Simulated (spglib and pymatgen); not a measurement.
LaMg₂H₇ in P4₁2₁2

```cif
data_H28La4Mg8
_chemical_formula_sum 'La4 Mg8 H28'
_space_group_name_H-M_alt 'P41212'
_space_group_IT_number 92
_space_group_name_Hall 'P 4abw 2nw'
_cell_length_a 6.33773
_cell_length_b 6.33773
_cell_length_c 9.53623
_cell_angle_alpha 90.000
_cell_angle_beta 90.000
_cell_angle_gamma 90.000
loop_
_atom_site_label
_atom_site_type_symbol
_atom_site_symmetry_multiplicity
_atom_site_Wyckoff_symbol
_atom_site_fract_x
_atom_site_fract_y
_atom_site_fract_z
_atom_site_occupancy
La1 La 4 a 0.27077 0.27077 0.00000 1
Mg1 Mg 8 b 0.02397 0.26248 0.35272 1
H1 H 8 b 0.03234 0.03191 0.12867 1
H2 H 8 b 0.06823 0.43518 0.17873 1
H3 H 8 b 0.30115 0.16374 0.25604 1
H4 H 4 a 0.75805 0.75805 0.00000 1
```

Task: Decompose the zone-centre vibrations into irreducible representations and say which are IR or Raman active.

Result: Point group 422, 40 atoms in the primitive cell, 120 modes. Γ = 14A1 + 16A2 + 16B1 + 14B2 + 30E. Acoustic: A2 + E. IR active: 15A2 + 29E. Raman active: 14A1 + 16B1 + 14B2 + 29E. Silent: none. (Labels as in phonopy's character tables, standard setting.)…

The structure is the DFT-relaxed one (GGA, GGA+U or r2SCAN) of Materials Project entry mp-703316. Worked out with spglib and pymatgen to 0.01 Å.
